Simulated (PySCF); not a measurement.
Gas-phase reaction: 6 CH2Cl + C2H2 (acetylene) → 2 CH3CCl3 + C4H8 (cyclic)

Computed with PySCF and rigid-rotor harmonic-oscillator thermochemistry at 1 bar. † marks an energy on the PBE0/def2-TZVP geometry and frequencies; other levels use their own. 6-31G* has spherical d functions here. Open shells (unrestricted): CH2Cl (multiplicity 2); the rest are closed-shell singlets. B3LYP is the form with VWN-RPA correlation. CH2Cl: computed as isolated molecules; such fragments, hydroxides, amides, oligomers or adducts are transient or little studied in the gas. Warning, point group unlike the PBE0 one: CH2Cl (B3LYP/6-31G*, HF/6-31G*).

HF/6-31G* gives ΔH°(298 K) = -787 kJ.

What do ωB97X-V/def2-TZVP†, B3LYP/6-31G*, PBE/def2-TZVP† give?

ωB97X-V/def2-TZVP†: -1195 kJ; B3LYP/6-31G*: -1119 kJ; PBE/def2-TZVP†: -1129 kJ. For scale, ΔH°(298 K) is -787 kJ at this level, -1192 kJ at ωB97M-V/def2-TZVP†, and runs from -1551 to -741 kJ over the 19 levels computed († marks an energy on the PBE0/def2-TZVP geometry).
